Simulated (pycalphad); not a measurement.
An equivalent pycalphad script:

```python
from pycalphad import Database, equilibrium, calculate, variables as v
import numpy as np
db = Database('COST507.tdb')
comps = ['Y', 'CU', 'VA']
phases = ['BCC_A2', 'CU2Y_H', 'CU2Y_R', 'CU4Y', 'CU6Y', 'CU7Y2', 'CUY', 'FCC_A1', 'HCP_A3', 'LIQUID']
eq = equilibrium(db, comps, phases, {v.X('CU'): 0.184, v.T: np.arange(1950, 499, -25), v.P: 101325, v.N: 1}, output=['HM', 'SM'])
```

CALPHAD calculation (pycalphad, COST 507 light-alloy database (1999)), 1 atm. The database dates from 1999; later assessments differ in places, in temperatures and in the compounds included. Amounts are mole fractions of atoms. Diffusion is slow at the low end, where real alloys seldom reach equilibrium.

Results at three of the temperatures:

```
T = 1575.00 K, P = 101325 Pa, N = 1 mol of atoms
G = -114985 J/mol, H = 43464 J/mol, S = 100.60 J/(mol K)  (SER reference)
chemical potentials (J/mol): Y -108499, Cu -143745
phase             fraction       x(Y)      x(Cu)
LIQUID              0.9691     0.8101     0.1899
HCP_A3              0.0309     1.0000   8.69e-07
```

```
T = 1350.00 K, P = 101325 Pa, N = 1 mol of atoms
G = -93469 J/mol, H = 30082 J/mol, S = 91.52 J/(mol K)  (SER reference)
chemical potentials (J/mol): Y -87927, Cu -118046
phase             fraction       x(Y)      x(Cu)
LIQUID              0.6299     0.7079     0.2921
HCP_A3              0.3701     1.0000   9.06e-07
```

```
T = 1100.00 K, P = 101325 Pa, N = 1 mol of atoms
G = -71599 J/mol, H = 20180 J/mol, S = 83.44 J/(mol K)  (SER reference)
chemical potentials (J/mol): Y -66583, Cu -93847
phase             fraction       x(Y)      x(Cu)
LIQUID              0.5272     0.6510     0.3490
HCP_A3              0.4728     1.0000   6.95e-07
```

Changes of the phase set, refined by bisection:

```csv
T (°C),phases above,phases below
1309.8,liquid,hcp + liquid
796.8,hcp + liquid,CUY + hcp
```

Database names, with the compositions (at.%) that they take in these runs: CUY: Y 50 Cu 50. HCP_A3 is hcp.
